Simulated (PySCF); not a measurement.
Gas-phase reaction: 3 BCl2NH2 → borazine + 6 Cl

Computed with PySCF (xtb for GFN2) and rigid-rotor harmonic-oscillator thermochemistry at 1 bar. † marks an energy on the PBE0/def2-TZVP geometry and frequencies; other levels use their own. MP2 freezes the core. Open shells (unrestricted): Cl (multiplicity 2, electronic degeneracy 6); the rest are closed-shell singlets. GFN2 has no spin-polarisation term. Spin-orbit splitting is ignored; it lowers the true energy and changes the entropy of Cl. BCl2NH2: computed as isolated molecules; such fragments, hydroxides, amides, oligomers or adducts are transient or little studied in the gas. MP2 isn't extrapolated to the basis-set limit; its ΔH°(298 K) is 1419.7 kJ in def2-SVP and 1527.0 kJ in def2-TZVPP. The harmonic model lacks anharmonicity and excited electronic states, which grow with temperature; levels with a mode under 35 cm⁻¹ are left out. Internal rotation in BCl2NH2 is treated as a harmonic vibration of one conformer, which makes the entropy rough.

```
level            ΔE electronic, kJ  ΔH°(298 K), kJ  ΔS°(298 K), J/K  ΔG°(1200 K), kJ
---------------  -----------------  --------------  ---------------  ---------------
GFN2-xTB                      1277            1270              406              783
MP2/def2-SVP†                 1433            1420              415              918
MP2/def2-TZVPP†               1540            1527              415             1026
PBE/def2-SVP                  1554            1543              410             1048
PBE0/def2-SVP†                1501            1488              415              987
```
ΔH° is lowest at GFN2-xTB and highest at PBE/def2-SVP. No reference value is set beside these.
